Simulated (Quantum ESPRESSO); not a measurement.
# Electric field gradients in K2LiLaCl6

```
CELL_PARAMETERS angstrom
      0.00000     5.32797     5.32797
      5.32797     0.00000     5.32797
      5.32797     5.32797     0.00000
ATOMIC_POSITIONS crystal
  K  0.75000 0.75000 0.75000
  K  0.25000 0.25000 0.25000
  Li 0.50000 0.50000 0.50000
  La 0.00000 0.00000 0.00000
  Cl 0.74106 0.25894 0.25894
  Cl 0.25894 0.74106 0.74106
  Cl 0.25894 0.74106 0.25894
  Cl 0.74106 0.25894 0.74106
  Cl 0.25894 0.25894 0.74106
  Cl 0.74106 0.74106 0.25894
```
Geometry: a computed entry of the Materials Project; it was not checked against measured cells. It is K2LiLaCl6 in Fm-3m; whether this form has been observed was not checked. Stability against distortions was not tested. The run has no spin polarisation.

Convention: |Vzz| is the largest principal value, η_Q = (Vxx − Vyy)/Vzz, |C_Q| = |eQVzz/h|. Cores are frozen. Against all-electron runs on small test molecules, this scheme's |Vzz| missed by −3 to −9 % on Cl.

Quadrupole moments taken as inputs (sizes, barn, from the tables of PySCF and pymatgen): ³⁹K 0.0585, ⁷Li 0.0401, ¹³⁹La 0.2, ³⁵Cl 0.0817.

**Question.** What do the calculations give at each independent site (field gradients by PBE PAW (JTH datasets; density from pw.x of a modified build of Quantum ESPRESSO, gradients reconstructed from it by a script), 30 Ha, k-mesh 4×4×4 through Γ)?

**Answer.** 
```json
[
 {"site": "K (atoms 1, 2)", "site symmetry": "-43m", "Vzz (a.u.)": "0", "η_Q": "–", "∣C_Q∣ (MHz)": "0 (³⁹K)"},
 {"site": "Li (atom 3)", "site symmetry": "m-3m", "Vzz (a.u.)": "0", "η_Q": "–", "∣C_Q∣ (MHz)": "0 (⁷Li)"},
 {"site": "La (atom 4)", "site symmetry": "m-3m", "Vzz (a.u.)": "0", "η_Q": "–", "∣C_Q∣ (MHz)": "0 (¹³⁹La)"},
 {"site": "Cl (atoms 5, 6, 7, 8, 9, 10)", "site symmetry": "4mm", "Vzz (a.u.)": "0.227", "η_Q": "0.00", "∣C_Q∣ (MHz)": "4.35 (³⁵Cl)"}
]
```
